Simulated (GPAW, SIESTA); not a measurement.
A GPAW input for a self-consistent single point of CaPbF₆ (P1, 8 atoms in the cell) (DFT PBEsol, plane waves, GPAW PAW datasets PBEsol (made by gpaw-setup)):

```python
from ase import Atoms
from ase.units import GPa
from gpaw import GPAW

atoms = Atoms(['Ca', 'Pb', 'F', 'F', 'F', 'F', 'F', 'F'],
              cell=[[0.000000, 4.316985, 4.316985],
                    [4.316985, 0.000000, 4.316985],
                    [4.316985, 4.316985, 0.000000]],
              scaled_positions=[[0.497120, 0.497370, 0.502727],
                                [0.002862, 0.003935, -0.007325],
                                [0.760114, 0.756696, 0.242196],
                                [0.233389, 0.241732, 0.761006],
                                [0.233742, 0.760138, 0.760658],
                                [0.762772, 0.238623, 0.243877],
                                [0.760496, 0.242993, 0.756167],
                                [0.249506, 0.758513, 0.240694]],
              pbc=True)

calc = GPAW(mode={'name': 'pw', 'ecut': 900},
            xc='PBEsol',
            kpts=(3, 3, 3),
            occupations={'name': 'fermi-dirac', 'width': 0.01},
            nbands=-6,
            convergence={'density': 1e-05, 'bands': -4},
            symmetry={'symmorphic': False, 'tolerance': 0.0005},
            maxiter=120)

atoms.calc = calc

energy = atoms.get_potential_energy()
print('Energy (eV):', round(energy, 6))
forces = atoms.get_forces()
print('Forces (eV/Ang):')
print(forces.round(5))
stress = atoms.get_stress()
print('Stress (GPa, Voigt):', (stress / GPa).round(4))
```

Q: Write the same calculation as an input for SIESTA.

A: One input that does it (others would too):

```
# files in the folder: Ca.psml Pb.psml F.psml (PseudoDojo PBEsol standard)
SystemName  CaPbF6
SystemLabel siesta

NumberOfAtoms                8
NumberOfSpecies              3
%block ChemicalSpeciesLabel
  1 20 Ca
  2 82 Pb
  3 9 F
%endblock ChemicalSpeciesLabel
LatticeConstant              1.0 Bohr
%block LatticeVectors
     0.000000000    8.157919334    8.157919334
     8.157919334    0.000000000    8.157919334
     8.157919334    8.157919334    0.000000000
%endblock LatticeVectors
AtomicCoordinatesFormat      ScaledCartesian
%block AtomicCoordinatesAndAtomicSpecies
     8.158710652    8.156671172    8.112969199  1
    -0.027655347   -0.036408794    0.055449378  2
     8.148880359    8.176764128   12.374013625  3
     8.180255717    8.112194196    3.875998792  3
    12.406531092    8.112234986    8.107992868  3
     3.936196079    8.212161340    8.169299632  3
     8.151066682   12.372814411    8.186382315  3
     8.151450104    3.999012058    8.223337689  3
%endblock AtomicCoordinatesAndAtomicSpecies

XC.functional                GGA
XC.authors                   PBEsol
PAO.BasisSize                TZP
PAO.EnergyShift              0.01 Ry
MeshCutoff                   350 Ry
%block kgrid.MonkhorstPack
    3   0   0  0.0
    0   3   0  0.0
    0   0   3  0.0
%endblock kgrid.MonkhorstPack
OccupationFunction           FD
ElectronicTemperature        116.05 K

MaxSCFIterations             150
SCF.Mixer.Method             Pulay
SCF.Mixer.Weight             0.25
SCF.Mixer.History            6
SCF.DM.Tolerance             1.0E-04
Diag.ParallelOverK           true
WriteForces                  true
```

Basis, cutoffs, solver keys and any potentials are the target program's own. This input uses DFT, GGA PBEsol, numerical atomic orbitals TZP, PseudoDojo PBEsol standard norm-conserving potentials (rewritten from UPF to PSML).

The starting cell comes from a database of computed structures (which also holds hypothetical and non-ambient phases and stackings), without a prior relaxation at this level. Its atoms were displaced at random from the sites of space group no. 225.
